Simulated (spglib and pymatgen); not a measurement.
```
VBiO4
1.0
    5.10886     0.00000     0.00000
    0.00000    12.05569     0.00000
    0.00000     0.00000     5.37160
V Bi O
4 4 16
Direct
  0.00000   0.60578   0.75000
  0.00000   0.39422   0.25000
  0.50000   0.89422   0.25000
  0.50000   0.10578   0.75000
  0.00000   0.88415   0.75000
  0.00000   0.11585   0.25000
  0.50000   0.61585   0.25000
  0.50000   0.38415   0.75000
  0.24408   0.96608   0.08114
  0.75592   0.03392   0.91886
  0.25592   0.53392   0.58114
  0.74408   0.46608   0.41886
  0.74408   0.53392   0.91886
  0.25592   0.46608   0.08114
  0.75592   0.96608   0.41886
  0.24408   0.03392   0.58114
  0.64935   0.80634   0.04391
  0.35065   0.19366   0.95609
  0.85065   0.69366   0.54391
  0.14935   0.30634   0.45609
  0.14935   0.69366   0.95609
  0.85065   0.30634   0.04391
  0.35065   0.80634   0.45609
  0.64935   0.19366   0.54391
```

Question: Give the reciprocal lattice vectors (with 2π) and the volume of the Brillouin zone.

Answer: rows in 1/Å:
```
1.2299  0.0000  0.0000
0.0000  0.5212  0.0000
0.0000  0.0000  1.1697
```

Zone volume 0.7498 Å⁻³.

Question: How many irreducible k-points remain of a Γ-centred 5×2×4 mesh, with time reversal?

Answer: 18 of 40.

The structure is the DFT-relaxed one (GGA, GGA+U or r2SCAN) of Materials Project entry mp-540864. By spglib and pymatgen, symprec 0.01 Å.
